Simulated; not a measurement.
# Habitual settings against a tight run: KRb2RhF6 (P1, 10 atoms in the cell)

Self-consistent single point.

```
KRb2RhF6
1.0
    0.00000     4.54272     4.54272
    4.54272     0.00000     4.54272
    4.54272     4.54272     0.00000
K Rb Rh F
1 2 1 6
Direct
  0.49782   0.50985   0.49658
  0.75604   0.74893   0.74921
  0.25496   0.25312   0.24563
  0.99475   0.00076   0.00488
  0.77852   0.21634   0.22564
  0.22096   0.78312   0.77045
  0.21806   0.76563   0.23189
  0.76741   0.22728   0.78428
  0.22840   0.21787   0.76638
  0.78307   0.77708   0.22505
```

Computed with LDA (PW92), default PAW files made with PBE (plane waves).

Base settings: basis.ecutwfc = 420 eV; kpoints.mp_grid.grid = 4 4 4; hamiltonian.xc = lda; hamiltonian.pseudopotentials = {kind: paw} (the program's default PAW files); scf.occupations.method = gaussian; scf.occupations.width = 0.02 eV.

Tight run (finer mesh or higher cutoff; not a proven limit): basis.ecutwfc: 420 eV → 590 eV; kpoints.mp_grid.grid: 4 4 4 → 6 6 6; scf.convergence.dr2_threshold: default (1e-07 eV) → 1e-09 eV. It gave top of the valence band (on the code's own zero) 4.09 eV; gap on the k-point mesh 1.70 eV; pressure -6.76 GPa; largest force (vector length) 1.228 eV/Å.

Quick runs, as changes from the base:
- A: the base itself
- B: basis.ecutwfc: 420 eV → 295 eV; kpoints.mp_grid.shift: default → 0.5 0.5 0.5
- C: basis.ecutwfc: 420 eV → 335 eV; kpoints.mp_grid.grid: 4 4 4 → 6 6 6; hamiltonian.xc: lda → pbesol; kpoints.mp_grid.shift: default → 0.5 0.5 0.5 [PBEsol]
- D: basis.ecutwfc: 420 eV → 250 eV; kpoints.mp_grid.grid: 4 4 4 → 1 1 1; hamiltonian.xc: lda → pbesol [PBEsol]
- E: basis.ecutwfc: 420 eV → 250 eV; kpoints.mp_grid.grid: 4 4 4 → 3 3 3; scf.occupations.method: gaussian → methfessel_paxton; scf.occupations.width: 0.02 eV → 0.2 eV
- F: basis.ecutwfc: 420 eV → 250 eV; kpoints.mp_grid.grid: 4 4 4 → 6 6 6; kpoints.mp_grid.shift: default → 0.5 0.5 0.5; scf.convergence.dr2_threshold: default (1e-07 eV) → 0.0001 eV

Dashes: time of B, D, E, under 30 s; energy of C, D, another energy zero.

Gaps are read on each run's own mesh, which may miss the band edges.

† marks runs with another functional, U, potentials or spin treatment: their distance from the tight run is not a convergence error alone.

The count of work is k-points × plane waves × bands × iterations; it is no time. Core times come from one kind of shared machine and are given to one figure; runs under 30 s give none.

Pressures in the table are the program's without its Pulay estimate, at a fixed set of plane waves; the tight run's value above holds the estimate.

The starting cell comes from a database of computed structures (which also holds hypothetical and non-ambient phases and stackings), without a prior relaxation at this level. Its atoms were displaced at random from the sites of space group no. 225. In the base run, with a pressure of about -7 GPa the cell is away from its equilibrium volume at this level. In the base run, forces exceed 1 eV/Å.

```csv
run,energy less tight (meV/atom),pressure less tight (GPa),largest miss in a force vector (eV/Å),gap on the mesh less tight (eV),count of work / tight,core time / tight (rough)
A,5.4,-0.57,0.001,-0.004,0.14,0.2
B,542.0,-28.47,0.198,0.009,0.072,–
C†,–,-5.74,0.198,0.093,0.30,0.2
D†,–,-72.33,0.722,0.274,0.0023,–
E,2050.6,-83.35,0.617,0.013,0.028,–
F,2006.0,-81.91,0.613,-0.071,0.15,0.3
```

Among the runs at the tight run's level, the energy misses run from 5.4 to 2050.6 meV/atom.

Keys are those of the program.
